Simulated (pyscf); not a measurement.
PySCF, gas phase, ωB97X-D3(BJ)/def2-SVP geometries.

Task: Estimate the classical barrier height and the reaction energy of HO–SiH(F)–O–SiH₃ + H₂ -> HO–SiH₂–F + HO–SiH₃ at ωB97M-D3(BJ)/def2-TZVP. The step runs on the singlet surface, breaks O–Si, H–H and forms H–Si, H–O; take the separated reactants as zero.

Result: ΔE‡ = 58.4 kcal/mol, ΔE = +28.6 kcal/mol. Zero-point energy shifts the barrier by +3.2 kcal/mol. It is a four-centre exchange, with an imaginary mode of 1257i cm⁻¹. On the product side the descent ends in a complex, 5.0 kcal/mol under the separated species and 34.2 kcal/mol under the saddle at ωB97X-D3(BJ)/def2-TZVP. At the saddle there is also a short H–Si contact that neither side keeps. This is the saddle that the search found; another between the same sides may lie lower.
